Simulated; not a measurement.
DFT, PBE, plane waves, the program's default PAW files: Si3Ru4 (from the phase in space group 62, mp-510412) (Si12Ru16), 28 atoms. Basis and mesh were picked for this test and aren't claimed converged.

```yaml
cell: 5.18, 4.01, 17.13 Å; 90, 90, 90°
task: single point
k mesh: 4×4×1
hamiltonian.xc: pbe
kind_of_files: paw
scf.occupations.method: fermi_dirac
scf.occupations.width: 0.05 eV
output.forces: true
binding of workers (--pin): off
k-point pools (--kpoint-pools): 1
memory maximum (--max-ram): 8GiB
accuracy: medium (default)
basis.precision: auto (default)
basis.xc_grid: 2 (default)
scf.eigensolver.kind: auto (default)
scf.mixing.algorithm: auto (default)
scf.mixing.preconditioner: auto (default)
scf.convergence.dr2_threshold: 3.56449e-07 (default)
scf.lower_state_search: light (default)
k-points after symmetry: 9
bands_at_the_start: 180
electrons: 304
plane waves at Γ: 6929
cutoff (eV): 420
FFT grid: 36×27×120
symmetry_operations: 8
```

One run each. The counts of a restarted run leave out the earlier run.

All on 4 threads. Base settings, kept where nothing else is said: earlier_run = none (default) (scf.initial_density.chi_scale, scf.initial_density.normalization, checkpoint.read, checkpoint.density_extrapolation, kpoints.initial_grid not set). The settings tried:
- checkpoint.read = first.ck, earlier_run = first_atom_moved_ang=0 orbitals_saved=true scf.convergence.dr2_threshold=0.001
- checkpoint.read = first.ck, earlier_run = first_atom_moved_ang=0 orbitals_saved=false hamiltonian.xc=lda
- checkpoint.read = first.ck, earlier_run = first_atom_moved_ang=0 orbitals_saved=false kpoints.mp_grid.grid=2×2×1
- scf.initial_density.chi_scale = 0, scf.initial_density.normalization = cell
- checkpoint.read = first.ck, earlier_run = first_atom_moved_ang=0.1 orbitals_saved=false, checkpoint.density_extrapolation = none
- checkpoint.read = first.ck, earlier_run = first_atom_moved_ang=0.3 orbitals_saved=false
- checkpoint.read = first.ck, earlier_run = first_atom_moved_ang=0.1 orbitals_saved=false
- checkpoint.read = first.ck, earlier_run = first_atom_moved_ang=0.1 orbitals_saved=false, checkpoint.density_extrapolation = follow_atoms
- kpoints.initial_grid = auto
- scf.initial_density.chi_scale = 0.1
- the base settings
- checkpoint.read = first.ck, earlier_run = first_atom_moved_ang=0 orbitals_saved=false scf.convergence.dr2_threshold=0.001
- checkpoint.read = first.ck, earlier_run = first_atom_moved_ang=0.03 orbitals_saved=false
- checkpoint.read = first.ck, earlier_run = first_atom_moved_ang=0.03 orbitals_saved=true, checkpoint.density_extrapolation = none

Which settings need the fewest SCF iterations (all cycles of the run, searches included), which the most, and do any fail to converge?

Fewest SCF iterations (all cycles of the run, searches included), with those close behind: checkpoint.read = first.ck, earlier_run = first_atom_moved_ang=0 orbitals_saved=false scf.convergence.dr2_threshold=0.001 (3); checkpoint.read = first.ck, earlier_run = first_atom_moved_ang=0 orbitals_saved=true scf.convergence.dr2_threshold=0.001 (3); the base settings (6); checkpoint.read = first.ck, earlier_run = first_atom_moved_ang=0.03 orbitals_saved=false (6); checkpoint.read = first.ck, earlier_run = first_atom_moved_ang=0.1 orbitals_saved=false (6); checkpoint.read = first.ck, earlier_run = first_atom_moved_ang=0.1 orbitals_saved=false, checkpoint.density_extrapolation = follow_atoms (6). Most among those that reach the base run's result: kpoints.initial_grid = auto (13). All converged.

```
setting                                                                                                                                   SCF iterations (all cycles of the run, searches included)  applications of H to a band        end
----------------------------------------------------------------------------------------------------------------------------------------  ---------------------------------------------------------  ---------------------------  ---------
checkpoint.read = first.ck, earlier_run = first_atom_moved_ang=0 orbitals_saved=false scf.convergence.dr2_threshold=0.001                                                                         3                        17802  converged
checkpoint.read = first.ck, earlier_run = first_atom_moved_ang=0 orbitals_saved=true scf.convergence.dr2_threshold=0.001                                                                          3                        10887  converged
the base settings                                                                                                                                                                                 6                        21794  converged
checkpoint.read = first.ck, earlier_run = first_atom_moved_ang=0.03 orbitals_saved=false                                                                                                          6                        24088  converged
checkpoint.read = first.ck, earlier_run = first_atom_moved_ang=0.1 orbitals_saved=false                                                                                                           6                        24334  converged
checkpoint.read = first.ck, earlier_run = first_atom_moved_ang=0.1 orbitals_saved=false, checkpoint.density_extrapolation = follow_atoms                                                          6                        24334  converged
checkpoint.read = first.ck, earlier_run = first_atom_moved_ang=0.3 orbitals_saved=false                                                                                                           7                        25130  converged
checkpoint.read = first.ck, earlier_run = first_atom_moved_ang=0.03 orbitals_saved=true, checkpoint.density_extrapolation = none                                                                  7                        19893  converged
checkpoint.read = first.ck, earlier_run = first_atom_moved_ang=0 orbitals_saved=false hamiltonian.xc=lda                                                                                          7                        25945  converged
checkpoint.read = first.ck, earlier_run = first_atom_moved_ang=0 orbitals_saved=false kpoints.mp_grid.grid=2×2×1                                                                                  7                        24483  converged
scf.initial_density.chi_scale = 0, scf.initial_density.normalization = cell                                                                                                                       8                        27084  converged
checkpoint.read = first.ck, earlier_run = first_atom_moved_ang=0.1 orbitals_saved=false, checkpoint.density_extrapolation = none                                                                  8                        27434  converged
scf.initial_density.chi_scale = 0.1                                                                                                                                                               9                        28778  converged
kpoints.initial_grid = auto                                                                                                                                                                      13                        32248  converged
```

Keys are those of the program.
